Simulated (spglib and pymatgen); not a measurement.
# Na3Mn2SbO6: one structure

```cif
data_Mn4Na6O12Sb2
_chemical_formula_sum 'Na6 Mn4 Sb2 O12'
_space_group_name_H-M_alt 'C2/m'
_space_group_IT_number 12
_space_group_name_Hall '-C 2y'
_cell_length_a 5.56913
_cell_length_b 9.61930
_cell_length_c 5.78683
_cell_angle_alpha 90.000
_cell_angle_beta 108.980
_cell_angle_gamma 90.000
loop_
_atom_site_label
_atom_site_type_symbol
_atom_site_symmetry_multiplicity
_atom_site_Wyckoff_symbol
_atom_site_fract_x
_atom_site_fract_y
_atom_site_fract_z
_atom_site_occupancy
Na1 Na 2 d 0.00000 0.50000 0.50000 1
Na2 Na 4 h 0.50000 0.32865 0.50000 1
Mn1 Mn 4 g 0.00000 0.33376 0.00000 1
Sb1 Sb 2 a 0.00000 0.00000 0.00000 1
O1 O 4 i 0.26422 0.50000 0.20555 1
O2 O 8 j 0.22231 0.15312 0.20918 1
```

Treat the ions as point charges Na +1, Mn +2, Sb +5, O -2: what are the Madelung potentials and the lattice sum per formula unit?

Ewald energy -326.49 eV per Na3Mn2SbO6 (-31502 kJ/mol). Potentials: Na (2d) -13.44 V, Na (4h) -13.50 V, Mn (4g) -21.90 V, Sb (2a) -47.98 V, O (4i) 23.79 V, O (8j) 23.73 V (zero of potential: the cell average). This is the point-charge term alone, without repulsion, polarisation or covalency.

The structure is the DFT-relaxed one (GGA, GGA+U or r2SCAN) of Materials Project entry mp-985626. By spglib and pymatgen, symprec 0.01 Å.
